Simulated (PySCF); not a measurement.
Gas-phase reaction: CH2Cl2 + 2 HCl + C3H8 = 4 CH3Cl

Energies from PySCF, thermal terms from the rigid-rotor harmonic-oscillator model, ideal gas at 1 bar. The comparison is the NASA 1993 polynomial table, which mixes measured and estimated data. 6-31G* has spherical d functions here. All species are closed-shell singlets.

HF/6-31G* gives ΔH°(298 K) = 3.9 kJ.

Question: What does PBE/def2-SVP give, and where does the table lie?

Answer: PBE/def2-SVP: 61.0 kJ. Table: 56.8 kJ.
